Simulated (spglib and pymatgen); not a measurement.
**K₂Ge₂Se₅ in P2₁/m**

```cif
data_Ge8K8Se20
_chemical_formula_sum 'K8 Ge8 Se20'
_space_group_name_H-M_alt 'P21/m'
_space_group_IT_number 11
_space_group_name_Hall '-P 2yb'
_cell_length_a 9.88013
_cell_length_b 11.75551
_cell_length_c 10.26228
_cell_angle_alpha 90.000
_cell_angle_beta 90.093
_cell_angle_gamma 90.000
loop_
_atom_site_label
_atom_site_type_symbol
_atom_site_symmetry_multiplicity
_atom_site_Wyckoff_symbol
_atom_site_fract_x
_atom_site_fract_y
_atom_site_fract_z
_atom_site_occupancy
K1 K 4 f 0.63970 0.00720 0.33320 1
K2 K 2 e 0.04020 0.75000 0.41840 1
K3 K 2 e 0.40900 0.75000 0.10670 1
Ge1 Ge 4 f 0.23390 0.08730 0.26290 1
Ge2 Ge 2 e 0.90950 0.25000 0.17950 1
Ge3 Ge 2 e 0.20170 0.25000 0.94440 1
Se1 Se 4 f 0.31640 0.57520 0.35640 1
Se2 Se 4 f 0.29790 0.08320 0.03940 1
Se3 Se 4 f 0.00620 0.58430 0.71100 1
Se4 Se 2 e 0.68090 0.25000 0.20050 1
Se5 Se 2 e 0.26630 0.25000 0.73080 1
Se6 Se 2 e 0.03730 0.75000 0.04530 1
Se7 Se 2 e 0.32650 0.25000 0.37220 1
```

Question: Do the factor-group analysis of the Γ-point phonons.

Answer: Point group 2/m, 36 atoms in the primitive cell, 108 modes. Γ = 31Ag + 23Bg + 23Au + 31Bu. Acoustic: Au + 2Bu. IR active: 22Au + 29Bu. Raman active: 31Ag + 23Bg. Silent: none. (Labels as in phonopy's character tables, standard setting.)

The structure is the DFT-relaxed one (GGA, GGA+U or r2SCAN) of Materials Project entry mp-29388. (spglib and pymatgen; tolerance 0.01 Å.)
